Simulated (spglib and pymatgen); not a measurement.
# TbSi₂RuRh structure problem

The cell below is in an arbitrary setting: basis, origin, orientation and order of atoms are not standard.

```xyz
5
Lattice="-5.2779 -2.4466 -0.4722 -4.5182 2.2761 2.6362 2.0907 2.8602 -2.1169" Properties=species:S:1:pos:R:3 pbc="T T T"
Rh    -1.0398     0.6048    -1.3733
Ru    -3.6787    -0.6185    -1.6094
Si    -2.5476     0.0360     0.3921
Si    -3.5018     1.8129     1.8506
Tb    -5.6637    -0.2989     0.8853
```

Task: Determine the space group and list the independent atoms.

Result: Tetragonal, point group -42m, Pearson symbol tI10; the primitive cell holds 5 atoms. Sites, in one of the equivalent choices of origin:

Space group I-4m2 (No. 119); a = b = 4.127 Å, c = 9.804 Å, α = β = γ = 90.00°

```csv
atom,site,symmetry,x,y,z
Tb,2a,-4m2,0.0000,0.0000,0.0000
Si,4e,2mm.,0.0000,0.0000,0.3731
Ru,2c,-4m2,0.0000,0.5000,0.2500
Rh,2d,-4m2,0.5000,0.0000,0.2500
```

Structure: Materials Project mp-1217478, relaxed with DFT. Worked out with spglib and pymatgen to 0.01 Å.
